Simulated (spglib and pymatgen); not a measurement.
This cell was written in a non-standard basis with a shifted origin.

```
KBiN(ClO)3
1.0
   10.02238     0.00000     0.00000
    3.99566     0.00000    -9.65819
   10.02238     8.53140     0.00000
Bi Cl K N O
4 12 4 4 12
Direct
  0.93695   0.17181   0.39663
  0.70955   0.22581   0.89663
  0.59755   0.67181   0.73603
  0.37015   0.72581   0.23603
  0.41235   0.57731   0.40843
  0.14625   0.98191   0.18793
  0.05105   0.63971   0.37743
  0.21055   0.82031   0.90843
  0.89475   0.32031   0.22423
  0.67325   0.13971   0.75523
  0.63385   0.75791   0.87743
  0.16085   0.91571   0.44473
  0.09655   0.07731   0.72423
  0.25605   0.25791   0.25523
  0.91765   0.41571   0.68793
  0.38945   0.48191   0.94473
  0.21145   0.14331   0.90133
  0.09565   0.75431   0.73133
  0.42565   0.25431   0.40133
  0.88145   0.64331   0.23133
  0.54895   0.50601   0.59603
  0.75815   0.39161   0.03663
  0.69875   0.89161   0.09603
  0.60835   0.00601   0.53663
  0.38595   0.46801   0.67873
  0.53685   0.63761   0.58323
  0.92115   0.42961   0.95393
  0.57525   0.47451   0.11093
  0.73185   0.42311   0.52173
  0.73645   0.76001   0.08323
  0.66445   0.97451   0.02173
  0.61075   0.96801   0.45393
  0.69635   0.92961   0.17873
  0.64265   0.92311   0.61093
  0.57065   0.13761   0.54943
  0.77025   0.26001   0.04943
```

Task: What is the symmetry of this crystal? Give space group, standard cell and sites.

Result: Monoclinic, point group 2/m, Pearson symbol mP36; the primitive cell holds 36 atoms. Sites, in one of the equivalent choices of origin:

Space group P2₁/c (No. 14); a = 10.0224 Å, b = 8.5314 Å, c = 10.4521 Å, α = γ = 90.00°, β = 112.48°

| atom | site | symmetry | x | y | z |
|---|---|---|---|---|---|
| K | 4e | 1 | 0.3571 | 0.4150 | 0.1945 |
| Bi | 4e | 1 | 0.1363 | 0.9197 | 0.2230 |
| N | 4e | 1 | 0.3249 | 0.7797 | 0.0572 |
| Cl | 4e | 1 | 0.3509 | 0.0921 | 0.3715 |
| Cl | 4e | 1 | 0.1357 | 0.1284 | 0.0331 |
| Cl | 4e | 1 | 0.0414 | 0.5611 | 0.1909 |
| O | 4e | 1 | 0.6502 | 0.2669 | 0.3112 |
| O | 4e | 1 | 0.7837 | 0.2946 | 0.0257 |
| O | 4e | 1 | 0.4052 | 0.8624 | 0.0192 |

Coordinates from mp-649415 of the Materials Project (computed, not measured). Worked out with spglib and pymatgen to 0.01 Å.
